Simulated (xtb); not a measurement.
xtb input file for C2HF4, SMILES F[C](F)C(F)F (connectivity only; charge and spin as stated), charge +1, multiplicity 1, GFN2-xTB. 

```
$ xtb mol.xyz --gfn 2 --ohess tight --chrg 1 --uhf 0 --json
$ cat mol.xyz
7

F      1.35060000    -1.25510000     0.25850000
C      0.86450000    -0.10110000     0.03910000
F      1.64510000     0.75780000    -0.32860000
C     -0.61900000     0.08910000     0.07580000
F     -1.35990000    -0.64420000     0.85360000
F     -1.00770000     1.37670000     0.16490000
H     -0.88830000    -0.23090000    -1.04710000
```

Log of the run:

```
[...]
         :: gradient norm              0.000148140515 Eh/a0 ::
         :: HOMO-LUMO gap              2.046249710625 eV    ::
         ::.................................................::
         :: SCC energy               -23.185240375641 Eh    ::
         :: -> isotropic ES            0.196529648266 Eh    ::
         :: -> anisotropic ES          0.015684947377 Eh    ::
         :: -> anisotropic XC         -0.021520389653 Eh    ::
         :: -> dispersion             -0.002350716951 Eh    ::
         :: repulsion energy           0.095465434539 Eh    ::
         :: add. restraining           0.000000000000 Eh    ::
         :: total charge               1.000000000000 e     ::
         :::::::::::::::::::::::::::::::::::::::::::::::::::::

           -------------------------------------------------
          |                Numerical Hessian                |
           -------------------------------------------------
step length          :   0.00500
SCC accuracy         :   0.30000
Hessian scale factor :   1.00000
frozen atoms in %    :   0.00000    0
RMS gradient         :   0.00015
estimated CPU  time      0.00 min

writing file <hessian>.

 projected vibrational frequencies (cm⁻¹)
eigval :       -0.00    -0.00    -0.00     0.00     0.00     0.00
eigval :       85.07   165.54   275.32   391.29   472.01   511.85
eigval :      652.59   761.75  1039.54  1101.95  1102.67  1156.76
eigval :     1366.47  1465.02  2426.07
           -------------------------------------------------
          |                Property Printout                |
           -------------------------------------------------

    * Orbital Energies and Occupations

         #    Occupation            Energy/Eh            Energy/eV
      -------------------------------------------------------------
         1        2.0000           -1.2205203             -33.2120
       ...           ...                  ...                  ...
         6        2.0000           -0.9705604             -26.4103
         7        2.0000           -0.9565346             -26.0286
         8        2.0000           -0.9450794             -25.7169
         9        2.0000           -0.9097324             -24.7551
        10        2.0000           -0.8787620             -23.9123
        11        2.0000           -0.8764782             -23.8502
        12        2.0000           -0.8685336             -23.6340
        13        2.0000           -0.8621553             -23.4604
        14        2.0000           -0.8610387             -23.4301
        15        2.0000           -0.7866690             -21.4064
        16        2.0000           -0.7793424             -21.2070
        17        2.0000           -0.7778146             -21.1654
        18        2.0000           -0.7508375             -20.4313 (HOMO)
        19                         -0.6756394             -18.3851 (LUMO)
        20                         -0.2880698              -7.8388
        21                         -0.2224259              -6.0525
        22                         -0.2132536              -5.8029
        23                         -0.1336660              -3.6372
        24                         -0.0141339              -0.3846
        25                          0.0548340               1.4921
      -------------------------------------------------------------
                  HL-Gap            0.0751981 Eh            2.0462 eV
             Fermi-level           -0.7132385 Eh          -19.4082 eV

     #   Z          covCN         q      C6AA      α(0)
     1   9 F        0.790     0.091     8.627     3.469
     2   6 C        2.549     0.418    20.031     7.315
     3   9 F        0.790     0.091     8.626     3.469
     4   6 C        3.459     0.313    17.732     6.347
     5   9 F        0.787    -0.085    10.111     3.756
     6   9 F        0.787    -0.085    10.112     3.756
     7   1 H        0.912     0.257     0.851     1.443

 Mol. C6AA /au·bohr⁶  :        469.490299
 Mol. C8AA /au·bohr⁸  :       9943.825591
 Mol. α(0) /au        :         29.556350


Wiberg/Mayer (AO) data.
largest (>0.10) Wiberg bond orders for each atom

 ---------------------------------------------------------------------------
     #   Z sym  total        # sym  WBO       # sym  WBO       # sym  WBO
 ---------------------------------------------------------------------------
     1   9 F    1.544 --     2 C    1.296     3 F    0.135
     2   6 C    3.821 --     3 F    1.296     1 F    1.296     4 C    1.015
     3   9 F    1.544 --     2 C    1.296     1 F    0.135
     4   6 C    3.911 --     5 F    1.024     6 F    1.024     2 C    1.015
                             7 H    0.752
     5   9 F    1.183 --     4 C    1.024
     6   9 F    1.183 --     4 C    1.024
     7   1 H    0.934 --     4 C    0.752
 ---------------------------------------------------------------------------

Topologies differ in total number of bonds
Writing topology from bond orders to xtbtopo.mol

molecular dipole:
                 x           y           z       tot (Debye)
 q only:        0.730      -0.320      -0.617
   full:        0.869      -0.390      -0.763       3.102
molecular quadrupole (traceless):
                xx          xy          yy          xz          yz          zz
 q only:        2.489      -0.074      -1.847       1.887       0.120      -0.642
  q+dip:        2.837      -0.070      -4.277       3.445       1.498       1.440
   full:        2.158       0.060      -3.913       3.334       1.492       1.754

           -------------------------------------------------
          |                Geometry Summary                 |
           -------------------------------------------------

      molecular mass/u    :      101.0230252
   center of mass at/Å    :        0.1448676       0.0349902       0.1829413
  moments of inertia/u·Å² :        0.9163491E+02   0.1628724E+03   0.2472235E+03
rotational constants/cm⁻¹ :        0.1839652E+00   0.1035021E+00   0.6818781E-01

 * 5 selected distances

     #   Z          #   Z                                           value/Å
     1   9 F        2   6 C                                       1.2559889
     2   6 C        3   9 F                                       1.2559286
     4   6 C        5   9 F                                       1.3187115
     4   6 C        6   9 F                                       1.3187286 (max)
     4   6 C        7   1 H                                       1.1481073 (min)

 * 2 distinct bonds (by element types)

   Z      Z             #   av. dist./Å        max./Å        min./Å
   1 H    6 C           1     1.1481073     1.1481073     1.1481073
   6 C    9 F           4     1.2873394     1.3187286     1.2559286

           -------------------------------------------------
          |               Frequency Printout                |
           -------------------------------------------------
 projected vibrational frequencies (cm⁻¹)
eigval :       -0.00    -0.00    -0.00     0.00     0.00     0.00
Molecule has the following symmetry elements: (sigma)
It seems to be the Cs point group
eigval :       85.07   165.54   275.32   391.29   472.01   511.85
eigval :      652.59   761.75  1039.54  1101.95  1102.67  1156.76
eigval :     1366.47  1465.02  2426.07
 reduced masses (amu)
   1: 17.51   2: 17.72   3: 17.63   4: 17.63   5: 18.41   6: 17.76   7: 18.52   8: 18.64
   9: 15.52  10: 15.88  11: 17.39  12: 17.31  13: 14.93  14: 13.93  15:  3.89  16:  2.43
  17: 14.49  18: 13.81  19: 14.04  20: 14.00  21:  1.64
 IR intensities (km·mol⁻¹)
   1:  5.04   2:  6.45   3:  6.79   4:  8.55   5:  1.85   6:  7.31   7:  4.21   8:  8.11
   9: 17.00  10: 22.04  11:  0.23  12: 35.54  13:  1.81  14: 17.00  15:  4.00  16: 33.39
  17:190.67  18:152.86  19:323.40  20:341.92  21:166.44
 Raman intensities (Ä⁴*amu⁻¹)
   1:  0.00   2:  0.00   3:  0.00   4:  0.00   5:  0.00   6:  0.00   7:  0.00   8:  0.00
   9:  0.00  10:  0.00  11:  0.00  12:  0.00  13:  0.00  14:  0.00  15:  0.00  16:  0.00
  17:  0.00  18:  0.00  19:  0.00  20:  0.00  21:  0.00
 output can be read by thermo (or use thermo option).
 writing <g98.out> molden fake output.
 recommended (thermochemical) frequency scaling factor: 1.0
           -------------------------------------------------
          |             Thermodynamic Functions             |
           -------------------------------------------------

cs  symmetry found (for desy threshold:  0.10E+00) used in thermo

          ...................................................
          :                      SETUP                      :
          :.................................................:
          :  # frequencies                          15      :
          :  # imaginary freq.                       0      :
          :  linear?                             false      :
          :  only rotor calc.                    false      :
          :  symmetry                               cs      :
          :  rotational number                       1      :
          :  scaling factor                  1.0000000      :
          :  rotor cutoff                   50.0000000 cm⁻¹ :
          :  imag. cutoff                  -20.0000000 cm⁻¹ :
          :.................................................:

    mode    ω/cm⁻¹     T·S(HO)/kcal·mol⁻¹    T·S(FR)/kcal·mol⁻¹   T·S(vib)
   ------------------------------------------------------------------------
       1     85.07    -1.12412 ( 89.34%)    -0.89876 ( 10.66%)    -1.10010
       2    165.54    -0.74107 ( 99.17%)    -0.70172 (  0.83%)    -0.74075
       3    275.32    -0.46589 ( 99.89%)    -0.55108 (  0.11%)    -0.46598
   ------------------------------------------------------------------------

   temp. (K)  partition function   enthalpy   heat capacity  entropy
                                   cal/mol     cal/K/mol   cal/K/mol   J/K/mol
 298.15  VIB   11.5                 1851.205     12.448     10.990
         ROT  0.147E+06              888.752      2.981     26.622
         INT  0.169E+07             2739.958     15.429     37.612
         TR   0.982E+27             1481.254      4.968     39.730
         TOT                        4221.2117    20.3968    77.3420   323.5989

       T/K    H(0)-H(T)+PV         H(T)/Eh          T*S/Eh         G(T)/Eh
   ------------------------------------------------------------------------
    298.15    0.672693E-02    0.362836E-01    0.367477E-01   -0.464036E-03
   ------------------------------------------------------------------------

         :::::::::::::::::::::::::::::::::::::::::::::::::::::
         ::                  THERMODYNAMIC                  ::
         :::::::::::::::::::::::::::::::::::::::::::::::::::::
         :: total free energy         -23.090238977330 Eh   ::
         ::.................................................::
         :: total energy              -23.089774941101 Eh   ::
         :: zero point energy           0.029556707397 Eh   ::
         :: G(RRHO) w/o ZPVE           -0.030020743625 Eh   ::
         :: G(RRHO) contrib.           -0.000464036228 Eh   ::
         :::::::::::::::::::::::::::::::::::::::::::::::::::::

optimized geometry written to: xtbopt.xyz
Note: The following floating-point exceptions are signalling: IEEE_DENORMAL
normal termination of xtb


           -------------------------------------------------
          | TOTAL ENERGY              -23.089774941101 Eh   |
          | TOTAL ENTHALPY            -23.053491304685 Eh   |
          | TOTAL FREE ENERGY         -23.090238977330 Eh   |
          | GRADIENT NORM               0.000148210094 Eh/α |
          | HOMO-LUMO GAP               2.046245208304 eV   |
           -------------------------------------------------

------------------------------------------------------------------------
------------------------------------------------------------------------
 total:
 SCF:
 ANC optimizer:
 analytical hessian:
```

The run converged.
